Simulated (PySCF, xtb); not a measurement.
GeH8N2Si, SMILES N[SiH2][NH][GeH3].

GFN2-xTB (xtb 6.7.1) at its own geometry gives an orbital gap of 5.82 eV and a dipole moment of 1.37 D.

Geometry optimised at B3LYP-D3(BJ)/def2-SVP. The structure was generated by enumeration, and PubChem lists no compound with its InChIKey, so it may never have been made. The values are those of a single conformer.

Task: What does PySCF with CAM-B3LYP/def2-TZVP give? (The exact figures need the calculation; the answer reports its results.)

Result: gap 9.89 eV (levels -8.50 and 1.39 eV), dipole 1.14 D.
